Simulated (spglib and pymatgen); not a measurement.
# LuHO$_{2}$ in P2₁

Space group P2₁ (No. 4); a = 4.2008 Å, b = 3.5064 Å, c = 5.7691 Å, α = 90.00°, β = 109.32°, γ = 90.00°

| atom | site | symmetry | x | y | z |
|---|---|---|---|---|---|
| Lu | 2a | 1 | 0.3326 | 0.2275 | 0.1881 |
| H | 2a | 1 | 0.0165 | 0.6851 | 0.4220 |
| O | 2a | 1 | 0.7674 | 0.2294 | 0.0533 |
| O | 2a | 1 | 0.2497 | 0.7328 | 0.4392 |

Question: Decompose the zone-centre vibrations into irreducible representations and say which are IR or Raman active.

Answer: Point group 2, 8 atoms in the primitive cell, 24 modes. Γ = 12A + 12B. Acoustic: A + 2B. IR active: 11A + 10B. Raman active: 11A + 10B. Silent: none. (Labels as in phonopy's character tables, standard setting.)

The structure is the DFT-relaxed one (GGA, GGA+U or r2SCAN) of Materials Project entry mp-625367. Analysis: spglib and pymatgen, 0.01 Å.
